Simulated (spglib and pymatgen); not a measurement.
Tm(MnGe)2: a form to analyse

This cell was written in a non-standard basis with a shifted origin.

```xyz
5
Lattice="2.0203 2.0203 -5.4600 -2.0203 2.0203 -5.4600 -4.0405 4.0405 0.0000" Properties=species:S:1:pos:R:3 pbc="T T T"
Ge     0.2807     1.3683    -2.3944
Ge    -3.7598     5.4089    -4.8460
Mn     0.2807     3.3886    -6.3502
Mn    -1.7396     5.4089    -6.3502
Tm    -1.7396     3.3886    -3.6202
```

### Question
Find the space group, the conventional cell and the occupied Wyckoff positions.

### Answer
Tetragonal, point group 4/mmm, Pearson symbol tI10; the primitive cell holds 5 atoms. Sites, in one of the equivalent choices of origin:

Space group I4/mmm (No. 139); a = b = 4.041 Å, c = 10.920 Å, α = β = γ = 90.00°

```json
[
 {"atom": "Tm", "site": "2a", "symmetry": "4/mmm", "x": "0.0000", "y": "0.0000", "z": "0.0000"},
 {"atom": "Mn", "site": "4d", "symmetry": "-4m2", "x": "0.0000", "y": "0.5000", "z": "0.2500"},
 {"atom": "Ge", "site": "4e", "symmetry": "4mm", "x": "0.0000", "y": "0.0000", "z": "0.3878"}
]
```

The structure is the DFT-relaxed one (GGA, GGA+U or r2SCAN) of Materials Project entry mp-3985. By spglib and pymatgen, symprec 0.01 Å.
